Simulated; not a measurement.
C6H5O, SMILES Oc1cc[c]cc1, multiplicity 2.

Geometry: PBE0-D3(BJ)/def2-SVP. The isomer is the one that the SMILES or the coordinates give; other isomers of the formula were not compared. Other conformers were not sampled.

Two levels are set side by side: PBE/def2-SVPD and ωB97X-V/def2-SVPD. Energy differences of separate SCF runs at the same geometry; the states with an electron removed or added have multiplicity 3 and 1. Differences are taken from unrounded values.

```json
[
 {"quantity": "vertical ionisation energy (eV)", "ωB97X-V": "8.57", "PBE": "8.45", "PBE minus ωB97X-V": "-0.12"},
 {"quantity": "vertical electron affinity (eV)", "ωB97X-V": "0.57", "PBE": "0.60", "PBE minus ωB97X-V": "0.03"}
]
```
